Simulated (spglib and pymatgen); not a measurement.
Space group Pnma (No. 62); a = 26.9343 Å, b = 4.3082 Å, c = 7.2564 Å, α = β = γ = 90.00°

```json
[
 {"atom": "Na", "site": "4c", "symmetry": ".m.", "x": "0.4970", "y": "0.2500", "z": "0.2236"},
 {"atom": "Na", "site": "4c", "symmetry": ".m.", "x": "0.3169", "y": "0.2500", "z": "0.2507"},
 {"atom": "Ga", "site": "4c", "symmetry": ".m.", "x": "0.1189", "y": "0.2500", "z": "0.9529"},
 {"atom": "Ga", "site": "4c", "symmetry": ".m.", "x": "0.2077", "y": "0.2500", "z": "0.0688"},
 {"atom": "Ga", "site": "4c", "symmetry": ".m.", "x": "0.1224", "y": "0.7500", "z": "0.3988"},
 {"atom": "Sb", "site": "4c", "symmetry": ".m.", "x": "0.2196", "y": "0.7500", "z": "0.2932"},
 {"atom": "Sb", "site": "4c", "symmetry": ".m.", "x": "0.0930", "y": "0.2500", "z": "0.5912"},
 {"atom": "Sb", "site": "4c", "symmetry": ".m.", "x": "0.0726", "y": "0.7500", "z": "0.0871"}
]
```

Q: Do the factor-group analysis of the Γ-point phonons.

A: Point group mmm, 32 atoms in the primitive cell, 96 modes. Γ = 16Ag + 8B1g + 16B2g + 8B3g + 8Au + 16B1u + 8B2u + 16B3u. Acoustic: B1u + B2u + B3u. IR active: 15B1u + 7B2u + 15B3u. Raman active: 16Ag + 8B1g + 16B2g + 8B3g. Silent: 8Au. (Labels as in phonopy's character tables, standard setting.)

Q: Which tensor components does the point group allow?

A: 
```
Item                                                                                   Result
------------------------  -------------------------------------------------------------------
Point group                                                                               mmm
Centre of inversion                                                                       yes
Chiral (Sohncke) group                                                                     no
Spontaneous polarisation                                                            forbidden
Dielectric tensor                                       3 independent; non-zero ε11, ε22, ε33
Piezoelectric tensor                                                                 all zero
Elastic tensor            9 independent; non-zero C11, C12, C13, C22, C23, C33, C44, C55, C66
```

(Cartesian frame: a along x, b in the xy plane; Voigt indices.)

The structure is the DFT-relaxed one (GGA, GGA+U or r2SCAN) of Materials Project entry mp-28413. Worked out with spglib and pymatgen to 0.01 Å.
